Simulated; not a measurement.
## Worked example: self-consistent single point of Bi2PbF8 (P1, 11 atoms in the cell) in the unnamed code

Method: PBEsol, default PAW files made with PBE (plane waves; the unnamed code).

Input:

Input for the unnamed code:
```yaml
# Bi2PbF8
crystal:
  lattice:
    - [-2.15269500, 2.15269500, 8.31035500]
    - [2.15269500, -2.15269500, 8.31035500]
    - [2.15269500, 2.15269500, -8.31035500]
  atoms:
    - { symbol: Bi, position_ang: [-0.01561780, -0.13440782, 5.32691262] }
    - { symbol: Bi, position_ang: [-0.06368963, 0.00133467, 11.12867893] }
    - { symbol: Pb, position_ang: [-0.15432025, 0.14229960, 0.04997016] }
    - { symbol: F, position_ang: [2.14640913, 0.07780701, 6.81896207] }
    - { symbol: F, position_ang: [-0.03122269, 2.05030422, 1.36017242] }
    - { symbol: F, position_ang: [-0.15546117, 2.10007668, 6.93669487] }
    - { symbol: F, position_ang: [2.34041861, -0.05937994, 1.42155271] }
    - { symbol: F, position_ang: [0.04743248, 2.04869830, 4.19129430] }
    - { symbol: F, position_ang: [2.22753344, 0.03323546, 4.26007911] }
    - { symbol: F, position_ang: [0.01918482, 0.05657713, 13.54049354] }
    - { symbol: F, position_ang: [0.09741160, 0.14154615, 3.13768256] }
basis:
  ecutwfc: 420.0
kpoints:
  mp_grid: { grid: [4, 4, 5], shift: [0.5, 0.5, 0.5] }
hamiltonian:
  xc: pbesol
  pseudopotentials: { kind: paw }
scf:
  occupations: { method: gaussian, width: 0.05 }
output:
  forces: true
  eigenvalues: true
  stress: true
```

Output, abridged:

```
WARN dft: RAYON_NUM_THREADS=1 ignored (pool sized by the plan → 1); use --threads N
basis.fft_grid_basis auto: the FFT boxes are laid along the combinations [[1, 0, 1], [0, 1, 1], [0, 0, 1]] of the cell's own vectors, 4.305, 4.305 and 8.850 Å …
Pseudopotentials: kind: paw
Pseudopotential: Bi, paw, valence charge 15
Pseudopotential: Pb, paw, valence charge 14
Pseudopotential: F, paw, valence charge 7
Crystal: 11 atoms, lattice volume = 154.044 Å³
Basis set: ecut = 420 eV, 2963 PW (Γ), FFT grids on a1+a3, a2+a3, a3, exchange–correlation on 60×60×120 points (8 copies of the dense FFT grid, shifted against one another)
Bands: 61, of which v1, the nominal top of the filled ones, is band 50 counted from 1 (49 counted from 0)
Symmetry: 1 space group operations
Space group: P1 (ITA 1), of the structure as read, at distance tolerance 5.4e-5 Å
k-points: 40 of 80 (time reversal used)
PAW frozen core: Bi, regenerated for the run's functional, and the local potential with it
PAW frozen core: Pb, regenerated for the run's functional, and the local potential with it
PAW frozen core: F, regenerated for the run's functional, and the local potential with it
Initial density: superposition of atomic densities (neutral atoms: chi_scale 0, normalization atom), corrected by the library's trained network
Initial wavefunctions: pseudopotential atomic-orbital guess
Eigensolver: davidson
Functional: x = pbesol(κ = 0.804, μ = 0.12345679012345678), c = pbesol(β = 0.046)
SCF iter   1: F=—  HF=-42643.970853 eV  |F-HF|=—  |Δ(HF+E_count)|=         —  Δρ=1.65e-2  dr2=2.83e-1  ethr=1.77e-3  ⟨swp⟩=7.9  Hψ=10431  notcnv=0  defer=29
all-band conjugate gradients solve this SCF's bands
preconditioner: auto → Resta (q_TF=auto, 2.539 Å⁻¹)
SCF iter   2: F=—  HF=-42643.901023 eV  |F-HF|=—  |Δ(HF+E_count)|=   6.98e-2  Δρ=4.02e-3  dr2=1.32e-2  ethr=2.83e-4  ⟨swp⟩=2.5  Hψ=4343  notcnv=0  defer=81
SCF iter   3: F=—  HF=-42643.898369 eV  |F-HF|=—  |Δ(HF+E_count)|=   2.65e-3  Δρ=1.11e-3  dr2=2.03e-3  ethr=1.32e-5  ⟨swp⟩=2.1  Hψ=3978  notcnv=0  defer=81
SCF iter   4: F=—  HF=-42643.898357 eV  |F-HF|=—  |Δ(HF+E_count)|=   1.20e-5  Δρ=7.36e-4  dr2=6.18e-4  ethr=2.03e-6  ⟨swp⟩=2.0  Hψ=3448  notcnv=0  defer=81
SCF iter   5: F=—  HF=-42643.898268 eV  |F-HF|=—  |Δ(HF+E_count)|=   8.92e-5  Δρ=1.49e-4  dr2=4.00e-5  ethr=6.18e-7  ⟨swp⟩=2.0  Hψ=3782  notcnv=0  defer=81
SCF iter   6: F=—  HF=-42643.898185 eV  |F-HF|=—  |Δ(HF+E_count)|=   8.28e-5  Δρ=6.83e-5  dr2=5.80e-6  ethr=4.00e-8  ⟨swp⟩=2.0  Hψ=3679  notcnv=0  defer=81
SCF iter   7: F=—  HF=-42643.898186 eV  |F-HF|=—  |Δ(HF+E_count)|=   9.14e-7  Δρ=3.37e-5  dr2=1.52e-6  ethr=5.80e-9  ⟨swp⟩=2.0  Hψ=3679  notcnv=0  defer=81
SCF iter   8: F=—  HF=-42643.898187 eV  |F-HF|=—  |Δ(HF+E_count)|=   4.22e-7  Δρ=7.66e-6  dr2=1.52e-7  ethr=1.52e-9  ⟨swp⟩=2.0  Hψ=3657  notcnv=0  defer=81
SCF iter   9: F=-42643.898187 eV  HF=-42643.898187 eV  |F-HF|=2.61e-8  |Δ(HF+E_count)|=   2.01e-7  Δρ=4.38e-6  dr2=3.20e-8  ethr=1.00e-10  ⟨swp⟩=11.2  Hψ=11823  notcnv=0
SCF 1 converged in 9 iterations: F = -42643.898187 eV  dr2 = 3.20e-8
SCF converged after 9 iterations
Free energy (F): -42643.898187 eV
Harris-Foulkes:  -42643.898187 eV  (|F-HF|=2.61e-8)
Internal energy: -42643.898187 eV  (E = F + TS)
E sigma→0 (E₀):  -42643.898187 eV
Fermi energy:    8.625259 eV
--- Per-component energies (eV) ---
  E_band       = -404.233763
  E_kinetic    = 2529.463740
  E_local      = -8331.371526  (includes V_loc(G=0)·N_el)
  E_nonlocal   = 2076.414877
  E_hartree    = 2991.231882
  E_xc         = -1150.011926
  E_vxc        = -1233.178135  (∫ρ·V_xc dr)
  E_paw        = -32817.251843  (= ΣΔE_a)
  E_vpaw       = -1428.037101  (= ΣTr[D̂ρ^β])
  E_aug_tail   = 0.015293  (compensation charges beyond the density's cutoff)
  E_ewald      = -7942.969846
  E_core_change = 0.581162  (= ΣΔE_core)
  E_smearing   = -0.000000  (= −TS)
  E_closure    = -0.000000  (closes the sum)
  Σ components = -42643.898187   (vs F -42643.898187, Δ=0.00e0)
--- Forces (eV/Å), atoms counted from 1 ---
  atom   1  Bi    -0.14182138    -0.15112818     0.93439496
  atom   2  Bi    -0.21683612    -0.35588159     2.28853272
  atom   3  Pb     0.70222025    -0.65797567    -2.02527529
  atom   4  F     -0.18436338    -0.36698041     0.47980667
  atom   5  F      0.16850731     0.85360995     0.71503444
  atom   6  F      0.64387280     0.27030963     0.11133613
  atom   7  F     -1.11150875    -0.05914980     0.87637337
  atom   8  F     -0.19816068     1.47146204    -0.38754739
  atom   9  F      0.00741612     0.03425706    -1.19432670
  atom  10  F     -0.01477410     0.32991459    -0.80078329
  atom  11  F      0.34547374    -1.36845193    -0.99749823
  max |Σ_I F_I| component: 4.74e-5 eV/Å
--- Stress (GPa, compression-positive) ---
       -3.027744      -0.133998      -0.266518
       -0.133998      -1.666533       2.042043
       -0.266518       2.042043      -2.847427
  P = ⅓ Tr σ = -2.5139 GPa (-25.139 kbar)
  The stress holds the Pulay correction. Without it, at fixed plane waves, as pw.x and ABINIT print it: P = -3.2041 GPa
--- Band table (eV; the first three rows and the last of 40) ---
  k-point 0: bands = ["-15.9558", "-15.8555", "-15.8151", "-15.7901", "-15.7348", "-15.4570", "-15.2440", "-15.0264", "-14.8643", "-14.7601", "-14.7342", "-14.6344", "-14.6030", "-14.0999", "-13.4723", "-13.3056", "-13.0832", "-12.6078", "-7.4682", [...]
  k-point 1: bands = ["-15.9537", "-15.9108", "-15.8265", "-15.7870", "-15.7283", "-15.3228", "-15.2387", "-14.9996", "-14.7610", "-14.7453", "-14.7381", "-14.7000", "-14.3538", "-14.2563", "-13.5971", "-13.2210", "-13.0966", "-12.7319", "-7.4738", [...]
  k-point 2: bands = ["-15.9455", "-15.8966", "-15.8336", "-15.7981", "-15.7290", "-15.3388", "-15.2342", "-15.0043", "-14.7674", "-14.7597", "-14.7443", "-14.6916", "-14.4058", "-14.2269", "-13.5645", "-13.2327", "-13.1022", "-12.7086", "-7.4728", [...]
  k-point 39: bands = ["-15.9399", "-15.8634", "-15.8321", "-15.7998", "-15.7341", "-15.4405", "-15.2117", "-15.0370", "-14.8502", "-14.7587", "-14.7380", "-14.6400", "-14.5701", "-14.1272", "-13.4830", "-13.2937", "-13.0891", "-12.6275", "-7.4651", [...]
```

The run converged in 9 iterations.

The starting cell comes from a database of computed structures (which also holds hypothetical and non-ambient phases and stackings), without a prior relaxation at this level. Its atoms were displaced at random from the sites of space group no. 139. Spin-orbit coupling is off. Forces in this geometry exceed 1 eV/Å. The unnamed code's pressure includes its estimate of the finite-basis (Pulay) stress. Without the estimate this run gives -3.20 GPa. The shifted mesh does not hold Γ, so a gap read on it misses any band edge there.

Cost on one core of a shared machine: roughly 30 s.
